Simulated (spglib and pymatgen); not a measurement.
Simulated powder pattern, Fe Kα, λ = 1.93735 Å (kinematic, ideal powder, no thermal factors, no anomalous dispersion; the 14 strongest lines at most, above 1 %, up to 2θ = 90°):

```tsv
2θ (°)	I/Imax (%)
20.58	100
40.43	48
41.86	14
45.78	90
59.60	48
64.80	5.2
73.52	16
77.30	20
79.22	21
87.43	6.9
88.37	13
```

Pick the candidate that matches the pattern.
A) Li2HfN2, P-3m1 (No. 164), a = b = 3.2371 Å, c = 5.4236 Å, α = β = 90.00°, γ = 120.00°
B) LiNbN2, Pnma (No. 62), a = 6.1335 Å, b = 4.2440 Å, c = 7.3625 Å, α = β = γ = 90.00°
C) HfBrN, R-3m, hexagonal axes (No. 166), a = b = 3.6045 Å, c = 30.1975 Å, α = β = 90.00°, γ = 120.00°
D) HfBrN, Pmmn, origin choice 1 (No. 59), a = 3.5582 Å, b = 4.1040 Å, c = 8.9052 Å, α = β = γ = 90.00°

A, Li2HfN2, P-3m1 (No. 164), a = b = 3.2371 Å, c = 5.4236 Å, α = β = 90.00°, γ = 120.00°

Other candidates: HfBrN, DFT-relaxed, Materials Project mp-30302; LiNbN2, DFT-relaxed, Materials Project mp-1029903; HfBrN, DFT-relaxed, Materials Project mp-568346.

Coordinates from mp-1097065 of the Materials Project (computed, not measured). (spglib and pymatgen; tolerance 0.01 Å.)
